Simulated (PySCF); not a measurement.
Gas-phase reaction: 2 TaCl₃NH + 4 Cl → 2 TaCl₅ + H₂ + 2 N

Energies from PySCF (xtb for GFN2), thermal terms from the rigid-rotor harmonic-oscillator model, ideal gas at 1 bar. † marks an energy on the PBE0/def2-TZVP geometry and frequencies; other levels use their own. MP2 and CCSD(T) freeze the core. Open shells (unrestricted): Cl (multiplicity 2), N (multiplicity 4); the rest are closed-shell singlets. GFN2 has no spin-polarisation term. Spin-orbit splitting is ignored; it lowers the true energy and changes the entropy of Cl. Ta: scalar-relativistic def2 core potential, no spin-orbit coupling. TaCl₃NH: computed as isolated molecules; such fragments, hydroxides, amides, oligomers or adducts are transient or little studied in the gas. MP2 isn't extrapolated to the basis-set limit. CCSD(T) isn't extrapolated to the basis-set limit.

```tsv
level	ΔH°(298 K), kJ
CCSD(T)/def2-SVP†	___
GFN2-xTB	355
HF/def2-TZVP†	-256
M06-2X/def2-TZVP†	___
MP2/def2-SVP†	-43
MP2/def2-TZVPP†	-84
PBE/def2-SVP	___
PBE0/def2-SVP†	-81
r2SCAN/def2-TZVP†	___
ωB97M-V/def2-TZVP†	-97
ωB97X-V/def2-TZVP†	-72
```

Q: Fill in the missing entries.

A: 
- CCSD(T)/def2-SVP†, ΔH°(298 K), kJ: -76
- M06-2X/def2-TZVP†, ΔH°(298 K), kJ: -87
- PBE/def2-SVP, ΔH°(298 K), kJ: -60
- r2SCAN/def2-TZVP†, ΔH°(298 K), kJ: -152
